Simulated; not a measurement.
## A short convergence ladder for InCl (Cm, 4 atoms in the cell)

```yaml
crystal:
  lattice:
    - [2.21234, -6.23860, 0.00000]
    - [2.21234, 6.23860, 0.00000]
    - [0.00000, 0.00000, 4.55778]
  atoms:
    - { symbol: In, position: [0.38638, 0.61362, 0.26107] }
    - { symbol: In, position: [0.61362, 0.38638, 0.75010] }
    - { symbol: Cl, position: [0.15554, 0.84446, 0.26590] }
    - { symbol: Cl, position: [0.84446, 0.15554, 0.76590] }
```

Base method: PBEsol, default PAW files made with PBE (plane waves).

Base settings: basis.ecutwfc = 420 eV; kpoints.mp_grid.grid = 6 6 6; hamiltonian.xc = pbesol; hamiltonian.pseudopotentials = {kind: paw} (the program's default PAW files); scf.occupations.method = fermi_dirac; scf.occupations.width = 0.05 eV.

**The width of Fermi-Dirac smearing**

The mesh stays at the base's, so the ladder's end is converged at best in this setting alone.

Only quantities that move along the ladder and can be compared are tabulated.

| scf.occupations.width | free energy less the last step's (meV/atom) | pressure (GPa) | largest difference of a force vector from the last step's (eV/Å) |
|---|---|---|---|
| 1 eV | -392.87 | -1.29 | 0.235 |
| 0.5 eV | -32.10 | -2.32 | 0.029 |
| 0.2 eV | -0.27 | -2.22 | 0.001 |
| 0.1 eV | 0.00 | -2.21 | 0.000 |
| 0.02 eV | 0.00 | -2.21 | 0.000 |

Widest scf.occupations.width that holds the pressure within 0.1 GPa of the last step, with all finer ones: 0.2 eV; the step before is off by 0.11 GPa.

Widest scf.occupations.width that holds the forces within 0.005 eV/Å of the last step, with all finer ones: 0.2 eV; the step before is off by 0.029 eV/Å.

Widest scf.occupations.width that holds the free energy within 2 meV/atom of the last step, with all finer ones: 0.2 eV; the step before is off by 32 meV/atom.

On the base run: the starting cell comes from a database of computed structures (which also holds hypothetical and non-ambient phases and stackings), without a prior relaxation at this level. Its lattice was rescaled by up to half a per cent. One atom was moved a little off its site on purpose. The program's pressure includes its estimate of the finite-basis (Pulay) stress.

Keys are those of the program.
